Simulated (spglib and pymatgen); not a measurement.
Simulated powder pattern, Cu Kα1, λ = 1.54056 Å (kinematic, ideal powder, no thermal factors, no anomalous dispersion; the 14 strongest lines at most, above 1 %, up to 2θ = 90°):

```csv
2θ (°),I/Imax (%)
23.93,34
34.21,27
34.58,35
34.81,31
34.95,100
35.30,76
35.53,38
40.59,15
42.05,54
42.17,72
55.69,16
56.19,20
67.40,13
68.73,17
```

Question: To which candidate does the pattern belong?
A) Ho2Ga3Ni, Cm (No. 8), a = 10.1122 Å, b = 4.2944 Å, c = 7.0277 Å, α = γ = 90.00°, β = 132.88°
B) Tm2Ga3Ni, Cm (No. 8), a = 10.1139 Å, b = 4.3227 Å, c = 6.9987 Å, α = γ = 90.00°, β = 132.52°
C) HoCoNi, Imma (No. 74), a = 4.8209 Å, b = 5.0647 Å, c = 7.3290 Å, α = β = γ = 90.00°
D) Ho5NiBi2, Pnma (No. 62), a = 12.2807 Å, b = 8.8066 Å, c = 8.0124 Å, α = β = γ = 90.00°

Answer: A, Ho2Ga3Ni, Cm (No. 8), a = 10.1122 Å, b = 4.2944 Å, c = 7.0277 Å, α = γ = 90.00°, β = 132.88°

Other candidates: HoCoNi, DFT-relaxed, Materials Project mp-1223910; Tm2Ga3Ni, DFT-relaxed, Materials Project mp-1216720; Ho5NiBi2, DFT-relaxed, Materials Project mp-1212503.

Structure: Materials Project mp-1224099, relaxed with DFT. Analysis: spglib and pymatgen, 0.01 Å.
